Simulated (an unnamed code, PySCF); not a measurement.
Potential energy curve for FBe (cation, charge +1), lowest triplet found (which spin is the ground state isn't settled by this scan).

Computed with: ROCCSD = CCSD on ROHF/cc-pVDZ, frozen core (unnamed code); UHF/STO-3G = PySCF 2.14.0 with unrestricted Hartree-Fock/STO-3G; ROCCSDT(Q) = CCSDT(Q)/B on ROHF/cc-pVDZ, frozen core (unnamed code); FCI = full CI/cc-pVDZ, frozen core (unnamed code).

Energies relative to the lowest point of each curve between 1.55 and 2.23 Å, where full CI is lowest, in kcal/mol:

| R / Å | ROCCSD | UHF/STO-3G | ROCCSDT(Q) |
|---|---|---|---|
| 1.11 | 145.6 | 120.3 | 145.7 |
| 1.26 | 64.2 | 45.0 | 64.3 |
| 1.33 | 42.8 | 26.8 | 42.9 |
| 1.55 | 9.7 | 2.4 | 9.7 |
| 1.66 | 3.7 | 0.0 | 3.6 |
| 1.73 | 1.6 | 0.2 | 1.6 |
| 1.91 | 0.0 | 4.6 | 0.0 |
| 2.23 | 1.8 | 17.7 | 2.0 |
| 2.70 | 5.4 | 34.0 | 5.8 |
| 3.38 | 8.3 | 42.6 | 8.9 |
| 4.47 | 10.3 | 44.4 | 11.0 |
| 5.22 | 10.8 | 44.5 | 11.4 |

Problem. Predict the corresponding FCI column.

Solution. 1.11: 145.7; 1.26: 64.3; 1.33: 42.9; 1.55: 9.7; 1.66: 3.6; 1.73: 1.6; 1.91: 0.0; 2.23: 2.0; 2.70: 5.8; 3.38: 8.9; 4.47: 11.0; 5.22: 11.4 (kcal/mol).
